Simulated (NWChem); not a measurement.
System: C$_{3}$H$_{6}$OSi; SMILES C=C1C[SiH2]O1

```xyz
11

C      0.1131     2.2005     0.0000
C      0.0005     0.8733     0.0000
C     -1.2282    -0.0289     0.0000
Si     0.0734    -1.3898     0.0000
O      1.0730     0.0006     0.0000
H     -0.7805     2.8252     0.0000
H      1.0968     2.6732     0.0000
H     -1.8583     0.0731     0.8958
H     -1.8583     0.0731    -0.8958
H      0.2378    -2.2309     1.2183
H      0.2378    -2.2309    -1.2183
```
Atoms are numbered in this order, from 1.

Results from NWChem. Pople sets run with spherical d functions. Medium grid unless said otherwise, to which SCAN and Minnesota functionals are sensitive. Structure relaxed at the PBE0/def2-SVP level. Hybrids' shares of exact exchange are those that their runs print; pure functionals count as 0. The functionals differ in more than this share.

```csv
row,share of exact exchange,highest occupied level (eV)
PBE/6-31G*,0.00,-5.03
MN15-L/6-31G*,0.00,-5.45
B3LYP/6-31G*,0.20,-5.99
PBE0/6-31G*,0.25,-6.27
BHandHLYP/6-31G*,0.50,withheld
```

Fit a straight line of the last column on the one before it, predict the withheld value, and compare with the run.


1. Means of the 4 shown rows: x = 0.113, y = -5.685. Slope Σ(x − x̄)(y − ȳ)/Σ(x − x̄)² = -0.2072/0.05188 = -3.995; intercept -5.236.
2. The shown rows scatter about the line by 0.151 (root mean square); the largest residual is -0.21, at MN15-L/6-31G*.
3. At x = 0.50 (BHandHLYP/6-31G*; beyond the shown range) the line gives -7.23.
4. The run gives -7.30, -0.07 from the line, 0.5 times the scatter.
